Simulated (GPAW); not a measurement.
# Screening of a field by W2NO2 MXene monolayer, part 2 of 2

How does W2NO2 MXene monolayer screen a perpendicular field?

GPAW 26.7.0; GPAW, PAW setups; layer in a repeated cell with vacuum, relaxation of atoms and in-plane cell (the session's first sound run).

So far, dipole along the normal (e·Å): step 2 (relaxing the atoms) 3.4e-4; step 3 (the slab's potential) 8.3e-4; step 4 (field on) -0.0497.

**5. In a field**

Level of this step: GPAW, PAW setups; slab in vacuum (GPAW).

The input, run.py:

```python
import json
import numpy as np
from ase import Atoms
from gpaw import GPAW, PW
from gpaw.external import ConstantElectricField

slab = Atoms(
    ['O', 'W', 'N', 'W', 'O'],
    positions=[
        [0.00000, 1.61512, 9.00000],
        [1.39873, 0.80756, 10.27719],
        [0.00000, -0.00000, 11.78557],
        [0.00000, 1.61512, 13.29396],
        [1.39873, 0.80756, 14.57114]],
    cell=[[2.79748, 0.0, 0.0], [-1.39873, 2.42268, 0.0], [0.0, 0.0, 23.5711]],
    pbc=[True, True, False])

slab.calc = GPAW(mode=PW(500), xc='PBE', kpts={'size': (12, 12, 1), 'gamma': True},
                 occupations={'name': 'fermi-dirac', 'width': 0.05}, nbands='160%',
                 convergence={'density': 1e-05}, maxiter=200,
                 poissonsolver={'dipolelayer': 'xy'},
                 external=ConstantElectricField(-0.1, [0, 0, 1]),
                 symmetry={'tolerance': 1e-3}, txt='slab.txt')
result = {}
energy = slab.get_potential_energy()
fermi = slab.calc.get_fermi_level()
v = slab.calc.get_electrostatic_potential().mean((0, 1)) - fermi
n = slab.calc.get_pseudo_density().mean((0, 1))
L = slab.cell[2, 2]
z = np.arange(len(v)) * L / len(v)
low, high = slab.positions[:, 2].min(), slab.positions[:, 2].max()
below, above = np.interp([low - 6.8, high + 6.8], z, v)
slopes = [np.interp(x, z, np.gradient(v, z)) for x in (low - 6.8, high + 6.8)]
eps = np.array([[slab.calc.get_eigenvalues(k, s) for k in range(len(slab.calc.get_ibz_k_points()))]
                for s in range(slab.calc.get_number_of_spins())]) - fermi
top, bottom = eps[eps < 0].max(), eps[eps > 0].min()
dipole = slab.get_dipole_moment()[2]
print(f'energy {energy:.4f} eV, Fermi level {fermi:.4f} eV, dipole {dipole:.5f} e A')
print(f'potential 6.8 A off the faces, from the Fermi level: lower {below:.4f} eV, upper {above:.4f} eV')
print(f'slope of the potential there: lower {slopes[0]:.5f}, upper {slopes[1]:.5f} eV/A')
print(f'nearest levels on the mesh: {top:.4f} and {bottom:.4f} eV')
print('magnetic moment', round(slab.get_magnetic_moment(), 3))
result.update(energy=energy, fermi=fermi, dipole=dipole, below=below, above=above, slopes=slopes, edges=[top, bottom],
              z=z.tolist(), v=v.tolist(), n=n.tolist(), positions=slab.positions.tolist(),
              forces=slab.get_forces(apply_constraint=False).tolist(), moments=slab.get_magnetic_moments().tolist())
json.dump(result, open('result.json', 'w'))
```

Launch:

```console
$ OMP_NUM_THREADS=1 OPENBLAS_NUM_THREADS=1 python run.py
```

The program printed:

```text
energy -44.8606 eV, Fermi level -0.8504 eV, dipole -0.02484 e A
potential 6.8 A off the faces, from the Fermi level: lower 6.6471 eV, upper 7.3104 eV
slope of the potential there: lower -0.00121, upper 0.00122 eV/A
nearest levels on the mesh: -0.0044 and 0.0627 eV
magnetic moment 0.0
```

Elapsed: 7.1 min, on 1 thread of Arm Neoverse N1, shared host; peak memory 0.49 GiB.

Numbers from this step:

```yaml
dipole_along_the_normal: -0.02484 e·Å
levels_nearest_the_fermi_level_on_the_mesh: -0.004386, 0.06266 eV from the Fermi level
potential_below_the_slab_the_applied_field_s_own_ramp_left_out: 6.647 eV from the Fermi level
potential_above_the_slab_the_applied_field_s_own_ramp_left_out: 7.310 eV from the Fermi level
```

Electrostatic potential energy of an electron (without an applied field's), less the Fermi level, planar mean against z:

z (Å), electrostatic potential energy of an electron (without an applied field's), less the Fermi level, planar mean (eV) and a bar from the least value:
```
      0.0        7.0 ##############################
      0.5        6.6 #############################
      1.0        6.6 #############################
      1.5        6.6 #############################
      2.0        6.6 #############################
      2.5        6.6 #############################
      3.0        6.6 #############################
      3.5        6.6 #############################
      4.0        6.6 #############################
      4.5        6.6 #############################
      5.0        6.6 #############################
      5.5        6.6 #############################
      6.0        6.6 #############################
      6.5        6.6 #############################
      7.0        6.6 #############################
      7.5        6.5 #############################
      8.0        6.0 #############################
      8.5        2.0 ##########################
      9.0      -12.5 #############
      9.5      -10.0 ################
     10.0      -26.5 ##
     10.5      -28.4 
     11.0      -10.1 ###############
     11.5       -8.8 #################
     12.0      -10.7 ###############
     12.5       -8.3 #################
     13.0      -25.7 ##
     13.5      -28.6 
     14.0      -10.8 ###############
     14.5      -12.2 ##############
     15.0        1.1 #########################
     15.5        6.4 #############################
     16.0        7.2 ##############################
     16.5        7.3 ##############################
     17.0        7.3 ##############################
     17.5        7.3 ##############################
     18.0        7.3 ##############################
     18.5        7.3 ##############################
     19.0        7.3 ##############################
     19.5        7.3 ##############################
     20.0        7.3 ##############################
     20.5        7.3 ##############################
     21.0        7.3 ##############################
     21.5        7.3 ##############################
     22.0        7.3 ##############################
     22.5        7.3 ##############################
     23.0        7.3 ##############################
```

Force by atom:

```
atom  x (eV/Å)  y (eV/Å)  z (eV/Å)    size
  O1   -0.0003    0.0001    0.0935  0.0935
  W2    0.0003   -0.0001   -0.0579  0.0579
  N3   -0.0001    0.0000   -0.0037  0.0037
  W4   -0.0002    0.0001    0.0114  0.0114
  O5    0.0003   -0.0001   -0.0425  0.0425
```

The dipole is now -0.0248 e Å, against 8.3e-4 in the run without a field.

**6. Field on**

run.py: that of step 5 with these lines changed.

```diff
@@ -21,3 +21,3 @@
                  poissonsolver={'dipolelayer': 'xy'},
-                 external=ConstantElectricField(-0.1, [0, 0, 1]),
+                 external=ConstantElectricField(-0.05, [0, 0, 1]),
                  symmetry={'tolerance': 1e-3}, txt='slab.txt')
```

The program printed:

```text
energy -44.8596 eV, Fermi level -0.8502 eV, dipole -0.01242 e A
potential 6.8 A off the faces, from the Fermi level: lower 6.8127 eV, upper 7.1443 eV
slope of the potential there: lower -0.00121, upper 0.00122 eV/A
nearest levels on the mesh: -0.0044 and 0.0627 eV
magnetic moment 0.0
```

The job ended after 6.4 min (1 thread; peak memory 0.48 GiB).

The electrostatic potential energy of an electron (without an applied field's), less the Fermi level, planar mean oscillates, so the rows of the table below give means over windows of 1.89 Å about each position, cut where the curve ends. Its maxima inside the range that stand out by 2 % of the span (Å: eV): 9.4: -9.07, 11.3: -6.21, 12.3: -6.17, 14.1: -8.84. Its minima: 9.1: -12.8, 10.3: -32.4, 11.8: -15.0, 13.3: -32.2, 14.5: -12.5.

Electrostatic potential energy of an electron (without an applied field's), less the Fermi level, planar mean against z; means over each step:

| z (Å) | electrostatic potential energy of an electron (without an applied field's), less the Fermi level, planar mean (eV) |
| --- | --- |
| 0.94 | 6.83 |
| 2.83 | 6.81 |
| 4.73 | 6.81 |
| 6.62 | 6.79 |
| 8.51 | -1.16 |
| 10.40 | -19.1 |
| 12.29 | -13.8 |
| 14.18 | -13.9 |
| 16.07 | 6.59 |
| 17.96 | 7.14 |
| 19.85 | 7.14 |
| 21.74 | 7.14 |

**7. Field on**

run.py: that of step 6 with these lines changed.

```diff
@@ -21,3 +21,3 @@
                  poissonsolver={'dipolelayer': 'xy'},
-                 external=ConstantElectricField(-0.05, [0, 0, 1]),
+                 external=ConstantElectricField(0.05, [0, 0, 1]),
                  symmetry={'tolerance': 1e-3}, txt='slab.txt')
```

The program printed:

```text
energy -44.8596 eV, Fermi level -0.8502 eV, dipole 0.01242 e A
potential 6.8 A off the faces, from the Fermi level: lower 7.1443 eV, upper 6.8127 eV
slope of the potential there: lower -0.00121, upper 0.00122 eV/A
nearest levels on the mesh: -0.0044 and 0.0627 eV
magnetic moment 0.0
```

It took 6.4 min on 1 thread; peak memory 0.49 GiB.

The electrostatic potential energy of an electron (without an applied field's), less the Fermi level, planar mean oscillates, so the rows of the table below give means over windows of 1.89 Å about each position, cut where the curve ends. Its maxima inside the range that stand out by 2 % of the span (Å: eV): 9.4: -8.84, 11.3: -6.17, 12.3: -6.21, 14.1: -9.07. Its minima: 9.1: -12.5, 10.3: -32.2, 11.8: -15.0, 13.3: -32.4, 14.5: -12.8.

The electrostatic potential energy of an electron (without an applied field's), less the Fermi level, planar mean by z; means over each step:

z (Å), electrostatic potential energy of an electron (without an applied field's), less the Fermi level, planar mean (eV) and a bar from the least value:
```
     0.94        7.1 ##############################
     2.83        7.1 ##############################
     4.73        7.1 ##############################
     6.62        7.1 ##############################
     8.51       -0.9 #####################
    10.40      -19.0 
    12.29      -13.9 ######
    14.18      -14.1 ######
    16.07        6.3 #############################
    17.96        6.8 ##############################
    19.85        6.8 ##############################
    21.74        6.8 ##############################
```

**8. In a field**

run.py: that of step 7 with these lines changed.

```diff
@@ -21,3 +21,3 @@
                  poissonsolver={'dipolelayer': 'xy'},
-                 external=ConstantElectricField(0.05, [0, 0, 1]),
+                 external=ConstantElectricField(0.1, [0, 0, 1]),
                  symmetry={'tolerance': 1e-3}, txt='slab.txt')
```

The program printed:

```text
energy -44.8606 eV, Fermi level -0.8504 eV, dipole 0.02485 e A
potential 6.8 A off the faces, from the Fermi level: lower 7.3104 eV, upper 6.6471 eV
slope of the potential there: lower -0.00121, upper 0.00122 eV/A
nearest levels on the mesh: -0.0044 and 0.0627 eV
magnetic moment 0.0
```

Wall time 7.2 min (1 thread); peak memory 0.49 GiB.

The dipole is now 0.0248 e Å, against 8.3e-4 in the run without a field.

**9. Field on**

run.py: that of step 8 with these lines changed.

```diff
@@ -21,3 +21,3 @@
                  poissonsolver={'dipolelayer': 'xy'},
-                 external=ConstantElectricField(0.1, [0, 0, 1]),
+                 external=ConstantElectricField(0.2, [0, 0, 1]),
                  symmetry={'tolerance': 1e-3}, txt='slab.txt')
```

The program printed:

```text
energy -44.8643 eV, Fermi level -0.8509 eV, dipole 0.04969 e A
potential 6.8 A off the faces, from the Fermi level: lower 7.6429 eV, upper 6.3162 eV
slope of the potential there: lower -0.00121, upper 0.00122 eV/A
nearest levels on the mesh: -0.0045 and 0.0626 eV
magnetic moment 0.0
```

The job ended after 7.1 min (1 thread; peak memory 0.49 GiB).

The electrostatic potential energy of an electron (without an applied field's), less the Fermi level, planar mean by z:

z (Å), electrostatic potential energy of an electron (without an applied field's), less the Fermi level, planar mean (eV) and a bar from the least value:
```
      0.0        7.0 #############################
      0.5        7.6 ##############################
      1.0        7.6 ##############################
      1.5        7.6 ##############################
      2.0        7.6 ##############################
      2.5        7.6 ##############################
      3.0        7.6 ##############################
      3.5        7.6 ##############################
      4.0        7.6 ##############################
      4.5        7.6 ##############################
      5.0        7.6 ##############################
      5.5        7.6 ##############################
      6.0        7.6 ##############################
      6.5        7.6 ##############################
      7.0        7.6 ##############################
      7.5        7.5 ##############################
      8.0        6.9 #############################
      8.5        2.9 ##########################
      9.0      -11.7 ##############
      9.5       -9.3 ################
     10.0      -26.0 ###
     10.5      -28.0 #
     11.0       -9.9 ################
     11.5       -8.7 #################
     12.0      -10.7 ###############
     12.5       -8.6 #################
     13.0      -26.1 ##
     13.5      -29.1 
     14.0      -11.5 ##############
     14.5      -13.0 #############
     15.0        0.2 ########################
     15.5        5.4 ############################
     16.0        6.2 #############################
     16.5        6.3 #############################
     17.0        6.3 #############################
     17.5        6.3 #############################
     18.0        6.3 #############################
     18.5        6.3 #############################
     19.0        6.3 #############################
     19.5        6.3 #############################
     20.0        6.3 #############################
     20.5        6.3 #############################
     21.0        6.3 #############################
     21.5        6.3 #############################
     22.0        6.3 #############################
     22.5        6.3 #############################
     23.0        6.3 #############################
```

The dipole is now 0.0497 e Å, against 8.3e-4 in the run without a field.

**10. Field on**

run.py: that of step 9 with these lines changed.

```diff
@@ -21,3 +21,3 @@
                  poissonsolver={'dipolelayer': 'xy'},
-                 external=ConstantElectricField(0.2, [0, 0, 1]),
+                 external=ConstantElectricField(0.3, [0, 0, 1]),
                  symmetry={'tolerance': 1e-3}, txt='slab.txt')
```

The program printed:

```text
energy -44.8705 eV, Fermi level -0.8518 eV, dipole 0.07454 e A
potential 6.8 A off the faces, from the Fermi level: lower 7.9760 eV, upper 5.9859 eV
slope of the potential there: lower -0.00121, upper 0.00122 eV/A
nearest levels on the mesh: -0.0046 and 0.0625 eV
magnetic moment 0.0
```

Elapsed: 6.8 min, on 1 thread; peak memory 0.49 GiB.

The electrostatic potential energy of an electron (without an applied field's), less the Fermi level, planar mean by z:

```csv
z (Å),"electrostatic potential energy of an electron (without an applied field's), less the Fermi level, planar mean (eV)"
0.0,6.98
0.5,7.98
1.0,7.98
1.5,7.98
2.0,7.98
2.5,7.98
3.0,7.98
3.5,7.97
4.0,7.97
4.5,7.97
5.0,7.97
5.5,7.97
6.0,7.97
6.5,7.97
7.0,7.95
7.5,7.85
8.0,7.27
8.5,3.18
9.0,-11.4
9.5,-9.07
10.0,-25.8
10.5,-27.9
11.0,-9.79
11.5,-8.66
12.0,-10.7
12.5,-8.63
13.0,-26.2
13.5,-29.3
14.0,-11.7
14.5,-13.3
15.0,-0.0984
15.5,5.13
16.0,5.85
16.5,5.96
17.0,5.98
17.5,5.98
18.0,5.98
18.5,5.98
19.0,5.98
19.5,5.98
20.0,5.98
20.5,5.99
21.0,5.99
21.5,5.99
22.0,5.99
22.5,5.99
23.0,5.99
```

The dipole is now 0.0745 e Å, against 8.3e-4 in the run without a field.

**11. The series**

The members are put on one axis.

This step: induced dipole against applied field (GPAW 26.7.0).

The dipole along the normal by field:

| field (V/Å) | dipole along the normal (e·Å) |
| --- | --- |
| -0.200 | -0.0497 |
| -0.100 | -0.0248 |
| -0.050 | -0.0124 |
| 0.000 | 8.3e-4 |
| 0.050 | 0.0124 |
| 0.100 | 0.0248 |
| 0.200 | 0.0497 |
| 0.300 | 0.0745 |

**12. A changed run**

One more run, with changed settings.

This step: GPAW, PAW setups; slab in vacuum (GPAW 26.7.0).

run.py: that of step 10 with these lines changed.

```diff
@@ -4,3 +4,2 @@
 from gpaw import GPAW, PW
-from gpaw.external import ConstantElectricField
 
@@ -17,7 +16,6 @@
 
-slab.calc = GPAW(mode=PW(500), xc='PBE', kpts={'size': (12, 12, 1), 'gamma': True},
+slab.calc = GPAW(mode=PW(100), xc='PBE', kpts={'size': (12, 12, 1), 'gamma': True},
                  occupations={'name': 'fermi-dirac', 'width': 0.05}, nbands='160%',
-                 convergence={'density': 1e-05}, maxiter=200,
+                 convergence={'density': 1e-05}, maxiter=100,
                  poissonsolver={'dipolelayer': 'xy'},
-                 external=ConstantElectricField(0.3, [0, 0, 1]),
                  symmetry={'tolerance': 1e-3}, txt='slab.txt')
```

The program printed:

```text
energy 120.8892 eV, Fermi level 1.4613 eV, dipole 0.00083 e A
potential 6.8 A off the faces, from the Fermi level: lower 5.9873 eV, upper 5.9675 eV
slope of the potential there: lower -0.07946, upper 0.07945 eV/A
nearest levels on the mesh: -0.0379 and 0.0399 eV
magnetic moment 0.0
```

Run time: 17 s. Hardware: 1 thread; peak memory 0.13 GiB.

The run finished. A setting was moved off its sound value on purpose, so it serves as a test and not as the result.

The fault put into the input: a cutoff far too low (ecut = 100).

**13. Results**

```yaml
work_function_upper_and_lower_face: 6.969 and 6.988 eV
dipole_along_the_normal: 8.3e-4 e Å
induced_dipole_per_field: 0.248 e Å per V/Å
out_of_plane_polarisability_per_area_alpha_eps_0_a: 6.63 Å
```

What this shows: The field induces 0.248 e Å per V/Å, a polarisable thickness α/(ε0 A) of 6.63 Å beside 5.57 Å between the outermost nuclei. A perfect conductor would give the distance between its two image planes; a dielectric of thickness t gives t(1 - 1/ε). The induced dipole is linear in the field over this range. The starting lattice was a guess from atomic radii; the relaxation moved it by -8 %. The small printed dipole stands for a step of -22 meV from the lower to the upper face, and the probes find -19 meV; values this small are near the numerical noise of both. The cell holds an odd number of electrons, so without spin polarisation it must come out metallic and without a moment, whatever its true state. The layer's cell and atoms come from the relaxation; spin-orbit coupling and temperature are left out.

[Logs are printed without paths, hosts, clocks, repeated set-up lines and the standing remarks that a program may print on its own settings, such as how far it seeks lower states.]

[Hosts, paths, dates, database ids (printed as entryN), source tags and the programs' standing remarks are cut or masked in the printed files.]
